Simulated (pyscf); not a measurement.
PySCF, gas phase, ωB97X-D3(BJ)/def2-SVP geometries.

PBE/def2-TZVP puts the barrier of H₃C–CH₂–O–SiH₃ + H₂O -> H₃C–CH₂–O–SiH₂–OH + H₂ (four-centre exchange; singlet surface; H–Si, H–O broken, O–Si, H–H formed) at 1.12 eV and the reaction energy at -0.89 eV, from the separated reactants. What do r²SCAN/def2-TZVP, M06-2X/def2-TZVP, ωB97M-D3(BJ)/def2-TZVP give on the same structures?

r²SCAN: ΔE‡ = 1.18 eV, ΔE = -1.01 eV; M06-2X: ΔE‡ = 1.35 eV, ΔE = -1.06 eV; ωB97M-D3(BJ): ΔE‡ = 1.32 eV, ΔE = -0.95 eV. PBE's barrier lies under all of them, by 0.06 to 0.23 eV. Its reaction energy lies over all of them, by 0.06 to 0.18 eV. H₃C–CH₂–O–SiH₃ lies 0.79 eV over its isomer H₃C–CH₂–SiH₂–OH, and others may lie lower still (electronic energy, ωB97M-D3(BJ)). H₃C–CH₂–O–SiH₂–OH lies 1.48 eV over its isomer H₃C–Si(CH₃)(OH)–OH, and others may lie lower still (electronic energy, ωB97M-D3(BJ)). This is the saddle that the search found; another between the same sides may lie lower.
